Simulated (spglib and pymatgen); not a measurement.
**GdAg₂ structure problem**

```yaml
crystal:
  lattice:
    - [-1.86989, 1.86989, 4.66956]
    - [1.86989, -1.86989, 4.66956]
    - [1.86989, 1.86989, -4.66956]
  atoms:
    - { symbol: Gd, position: [0.00000, 0.00000, 0.00000] }
    - { symbol: Ag, position: [0.32718, 0.32718, 0.00000] }
    - { symbol: Ag, position: [0.67282, 0.67282, 0.00000] }
```

Compute the reciprocal basis b1, b2, b3 (a_i·b_j = 2π δ_ij).

rows in 1/Å:
```
0.0000  1.6801  0.6728
1.6801  0.0000  0.6728
1.6801  1.6801  0.0000
```

Zone volume 3.798 Å⁻³.

How many irreducible k-points remain of a Γ-centred 12×12×12 mesh, with time reversal?

163 of 1728.

Which high-symmetry points and path would a band plot use?

One answer among several that fit: the path of Hinuma et al. (seekpath, lattice type tI2): Γ–X, X–P, P–N, N–Γ, Γ–M, M–S, S_0–Γ, X–R, G–M.

| point | k1 | k2 | k3 |
|---|---|---|---|
| Γ | 0.0000 | 0.0000 | 0.0000 |
| X | 0.0000 | 0.0000 | 0.5000 |
| P | 0.2500 | 0.2500 | 0.2500 |
| N | 0.0000 | 0.5000 | 0.0000 |
| M | 0.5000 | 0.5000 | -0.5000 |
| S | 0.2901 | 0.7099 | -0.2901 |
| S_0 | -0.2901 | 0.2901 | 0.2901 |
| R | -0.0802 | 0.0802 | 0.5000 |
| G | 0.5000 | 0.5000 | -0.0802 |

Structure: Materials Project mp-19783, relaxed with DFT. By spglib and pymatgen, symprec 0.01 Å.
